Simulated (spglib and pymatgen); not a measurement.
**Nd$_{2}$Tc$_{2}$O$_{7}$: one structure**

```cif
data_Nd16O56Tc16
_chemical_formula_sum 'Nd16 Tc16 O56'
_space_group_name_H-M_alt 'Fd-3m :1'
_space_group_IT_number 227
_space_group_name_Hall 'F 4d 2 3 -1d'
_cell_length_a 10.45195
_cell_length_b 10.45195
_cell_length_c 10.45195
_cell_angle_alpha 90.000
_cell_angle_beta 90.000
_cell_angle_gamma 90.000
loop_
_atom_site_label
_atom_site_type_symbol
_atom_site_symmetry_multiplicity
_atom_site_Wyckoff_symbol
_atom_site_fract_x
_atom_site_fract_y
_atom_site_fract_z
_atom_site_occupancy
Nd1 Nd 16 c 0.12500 0.12500 0.12500 1
Tc1 Tc 16 d 0.62500 0.62500 0.62500 1
O1 O 48 f 0.00000 0.00000 0.29390 1
O2 O 8 a 0.00000 0.00000 0.00000 1
```

Task: With the formal charges Nd +3, Tc +4, O -2, give the electrostatic site potentials and the Ewald energy per formula unit.

Result: Ewald energy -427.20 eV per Nd2Tc2O7 (-41219 kJ/mol). Potentials: Nd (16c) -30.31 V, Tc (16d) -43.62 V, O (48f) 23.25 V, O (8a) 22.25 V (zero of potential: the cell average). This is the point-charge term alone, without repulsion, polarisation or covalency.

Coordinates from mp-1191821 of the Materials Project (computed, not measured). Analysis: spglib and pymatgen, 0.01 Å.
